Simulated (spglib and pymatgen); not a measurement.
**Hf₃ScSi₄ structure problem**

Space group Pm (No. 6); a = 5.261 Å, b = 3.724 Å, c = 6.989 Å, α = γ = 90.00°, β = 90.35°

| atom | site | symmetry | x | y | z |
|---|---|---|---|---|---|
| Hf | 1a | m | 0.8790 | 0.0000 | 0.1770 |
| Hf | 1b | m | 0.3741 | 0.5000 | 0.3202 |
| Hf | 1b | m | 0.1234 | 0.5000 | 0.8257 |
| Sc | 1a | m | 0.6246 | 0.0000 | 0.6761 |
| Si | 1a | m | 0.1393 | 0.0000 | 0.5413 |
| Si | 1a | m | 0.3613 | 0.0000 | 0.0425 |
| Si | 1b | m | 0.8602 | 0.5000 | 0.4582 |
| Si | 1b | m | 0.6379 | 0.5000 | 0.9590 |

Q: List the strongest reflections for Ag Kα radiation (λ = 0.560885 Å).

A: Simulated powder pattern, Ag Kα, λ = 0.560885 Å (kinematic, ideal powder, no thermal factors, no anomalous dispersion; the 30 strongest lines at most, above 1 %, up to 2θ = 30°):

```tsv
2θ (°)	d (Å)	I/Imax (%)	hkl
4.60	6.989	32	(001)
6.11	5.261	18	(100)
7.67	4.191	28	(101)
9.21	3.495	28	(002)
10.59	3.040	61	(110)
11.03	2.919	32	(-1 0 2)
11.53	2.791	78	(-1 1 1)
11.56	2.784	44	(111)
12.64	2.548	100	(012)
13.06	2.467	50	(-2 0 1)
13.11	2.457	52	(201)
14.02	2.297	16	(-1 1 2)
14.07	2.290	51	(112)
15.10	2.135	24	(-1 0 3)
15.16	2.125	26	(103)
15.68	2.057	33	(-2 1 1)
15.72	2.051	28	(211)
17.32	1.862	38	(020)
19.51	1.655	16	(104)
20.36	1.587	15	(310)
20.40	1.583	25	(-2 1 3)
20.42	1.582	22	(014)
20.51	1.576	24	(213)
20.91	1.545	16	(311)
21.75	1.486	25	(-2 2 1)
21.79	1.484	26	(221)
23.06	1.403	15	(-1 2 3)
23.10	1.401	16	(123)
24.62	1.315	13	(400)
26.20	1.237	13	(124)
```

Coordinates from mp-1224346 of the Materials Project (computed, not measured). By spglib and pymatgen, symprec 0.01 Å.
